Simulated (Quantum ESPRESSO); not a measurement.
Quadrupole interaction in K2LiTlCl6

```
CELL_PARAMETERS angstrom
      0.00000     5.18049     5.18049
      5.18049     0.00000     5.18049
      5.18049     5.18049     0.00000
ATOMIC_POSITIONS crystal
  K  0.75000 0.75000 0.75000
  K  0.25000 0.25000 0.25000
  Li 0.50000 0.50000 0.50000
  Tl 0.00000 0.00000 0.00000
  Cl 0.74784 0.25216 0.25216
  Cl 0.25216 0.74784 0.74784
  Cl 0.25216 0.74784 0.25216
  Cl 0.74784 0.25216 0.74784
  Cl 0.25216 0.25216 0.74784
  Cl 0.74784 0.74784 0.25216
```
The cell comes from the Materials Project (a computed structure). It is K2LiTlCl6 in Fm-3m; whether this form has been observed was not checked. Stability against distortions was not tested.

Computed: field gradients by a PBE PAW density (pw.x of a modified build of Quantum ESPRESSO, JTH datasets) with the all-electron reconstruction of Petrilli and co-workers, 25 Ha, k-mesh 4×4×4 through Γ.

| site | site symmetry | Vzz (a.u.) | η_Q | ∣C_Q∣ (MHz) |
|---|---|---|---|---|
| K (atoms 1, 2) | -43m | 0 | – | 0 (³⁹K) |
| Li (atom 3) | m-3m | 0 | – | 0 (⁷Li) |
| Tl (atom 4) | m-3m | 0 | – | – |
| Cl (atoms 5, 6, 7, 8, 9, 10) | 4mm | 1.495 | 0.00 | 28.7 (³⁵Cl) |

Quadrupole moments taken as inputs (sizes, barn, from the tables of PySCF and pymatgen): ³⁹K 0.0585, ⁷Li 0.0401, ³⁵Cl 0.0817.

Principal values are ordered |Vxx| ≤ |Vyy| ≤ |Vzz|, η = (Vxx − Vyy)/Vzz, and C_Q = eQVzz/h is given by its size. Cores are frozen. Against all-electron runs on small test molecules, this scheme's |Vzz| missed by −3 to −9 % on Cl.
